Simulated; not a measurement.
A set of cells, compared by their band gap.

Cell A: KCl (rock salt, Fm-3m), 2 atoms in the cell, the relaxed perfect crystal repeated, atoms not moved again, k-point mesh 9×7×9 on the run's own vectors.

Cell B: a slab of KCl (rock salt, Fm-3m) cut along (100), 12 atoms, oblique cell of 4.51 × 6.38 Å (20.4 Å²), symmetry P4/nmm within 0.02 Å, 16.0 Å thick under 16 Å of vacuum, in-plane vectors held at the crystal's; planes from bottom to top: KCl × 6; all atoms within 0.5 Å of the crystal's sites, in a cell too small to show a reconstruction; spin state with PBE: run without spin, k-point mesh 9×7×1.
```yaml
crystal:
  lattice:
    - [4.51238, 0.00000, 0.00000]
    - [-4.51238, 4.51238, 0.00000]
    - [0.00000, 0.00000, 31.95366]
  atoms:
    - { symbol: Cl, position: [0.00000, 0.50000, 0.35028] }
    - { symbol: Cl, position: [0.00000, 0.00000, 0.25015] }
    - { symbol: Cl, position: [0.00000, 0.50000, 0.54999] }
    - { symbol: Cl, position: [0.00000, 0.00000, 0.45001] }
    - { symbol: Cl, position: [0.00000, 0.50000, 0.74985] }
    - { symbol: Cl, position: [0.00000, 0.00000, 0.64972] }
    - { symbol: K, position: [0.00000, 0.00000, 0.34994] }
    - { symbol: K, position: [0.00000, 0.50000, 0.25165] }
    - { symbol: K, position: [0.00000, 0.00000, 0.54988] }
    - { symbol: K, position: [0.00000, 0.50000, 0.45012] }
    - { symbol: K, position: [0.00000, 0.00000, 0.74835] }
    - { symbol: K, position: [0.00000, 0.50000, 0.65006] }
```

Computed with an electronic-structure code (plane waves, PAW), the program's default PAW set, cutoff 420 eV, 500 eV for r2SCAN. The structures are at rest with PBE, within the held lattices; other levels are single points on them. HSE06 runs on coarser k-point meshes, which give the PBE gaps of the finer ones within 0.03 eV. Neutral cells; Fermi-Dirac smearing of at most 0.05 eV in the solids, energies taken to zero width. The lattices are those relaxed with PBE, so at other levels the solids can be strained, which adds to the spread. Cells are local rest points, mostly with their start's symmetry. No correction for cell size. A dispersion term ran beside these levels; it doesn't touch the electrons. Gaps are highest filled to lowest empty Kohn-Sham level on the run's k-point mesh, states of defects and surfaces included; edges off the mesh make the true gap smaller, and under 0.08 eV counts as none; a gap is called direct where the least direct separation is within 0.02 eV of it.

What does HSE06 give for the band gap of each cell (eV)?


```csv
system,HSE06
A,6.35
B,6.17
```

With HSE06 the value of A exceeds that of B by 0.18 eV.

Does the picture change with the functional?


```tsv
cell	PBE	r2SCAN
A	5.05	5.68
B	4.93	5.64
```

With PBE the value of A exceeds that of B by 0.12 eV. With r2SCAN the value differs by no more than 0.04 eV between the cells.

The program is a code for electronic structure.
